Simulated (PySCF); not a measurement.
Gas-phase reaction: SiSe + 2 H2 = H2Se + SiH2

Computed with PySCF and rigid-rotor harmonic-oscillator thermochemistry at 1 bar. † marks an energy on the PBE0/def2-TZVP geometry and frequencies; other levels use their own. MP2 and CCSD(T) freeze the core. 6-31G* has spherical d functions here. All species are closed-shell singlets. B3LYP is the form with VWN-RPA correlation. Se: all electrons, no relativistic terms. MP2 isn't extrapolated to the basis-set limit. CCSD(T) isn't extrapolated to the basis-set limit.

| level | ΔH°(298 K), kJ |
|---|---|
| B3LYP/6-31G* | (withheld) |
| B3LYP/def2-TZVP† | 132 |
| BLYP/def2-TZVP† | 148 |
| CCSD(T)/def2-SVP† | 125 |
| HF/def2-TZVP† | 93 |
| MP2/def2-SVP† | (withheld) |
| PBE/def2-SVP | (withheld) |
| PBE0/def2-SVP† | 111 |
| PBE0/def2-TZVP | 124 |
| ωB97M-V/def2-TZVP† | 124 |
| ωB97X-V/def2-TZVP† | (withheld) |

Complete the blanks.


- B3LYP/6-31G*, ΔH°(298 K), kJ: 139
- MP2/def2-SVP†, ΔH°(298 K), kJ: 146
- PBE/def2-SVP, ΔH°(298 K), kJ: 127
- ωB97X-V/def2-TZVP†, ΔH°(298 K), kJ: 110
